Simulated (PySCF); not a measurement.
Gas-phase reaction: AlI₃ + 3 HF → 3 HI + Al + 3 F

Energies from PySCF (xtb for GFN2), thermal terms from the rigid-rotor harmonic-oscillator model, ideal gas at 1 bar. Table values come from the NASA 1993 polynomials. † marks an energy on the PBE0/def2-TZVP geometry and frequencies; other levels use their own. Open shells (unrestricted): Al (multiplicity 2, electronic degeneracy 6), F (multiplicity 2, electronic degeneracy 6); the rest are closed-shell singlets. GFN2 has no spin-polarisation term. Spin-orbit splitting is ignored; it lowers the true energy and changes the entropy of Al, F. I: scalar-relativistic def2 core potential, no spin-orbit coupling. The harmonic model lacks anharmonicity and excited electronic states, which grow with temperature; levels with a mode under 35 cm⁻¹ are left out. Soft modes under 120 cm⁻¹ make the harmonic entropy rough for AlI₃. The table's entry may be an old estimate for AlI₃ (not checked at source).

```json
[
 {"level": "table", "ΔH°(298 K), kJ": "1657.9", "minus table": "-", "ΔG°(1600 K), kJ": "1059.4"},
 {"level": "BLYP/def2-TZVP†", "ΔH°(298 K), kJ": "1566.8", "minus table": "-91.1", "ΔG°(1600 K), kJ": "966.0"},
 {"level": "GFN2-xTB", "ΔH°(298 K), kJ": "1609.8", "minus table": "-48.1", "ΔG°(1600 K), kJ": "1009.3"},
 {"level": "PBE0/def2-QZVP†", "ΔH°(298 K), kJ": "1623.4", "minus table": "-34.5", "ΔG°(1600 K), kJ": "1022.6"},
 {"level": "LDA/def2-TZVP†", "ΔH°(298 K), kJ": "1882.3", "minus table": "224.4", "ΔG°(1600 K), kJ": "1281.5"},
 {"level": "ωB97X-V/def2-TZVP†", "ΔH°(298 K), kJ": "1618.8", "minus table": "-39.1", "ΔG°(1600 K), kJ": "1017.9"}
]
```
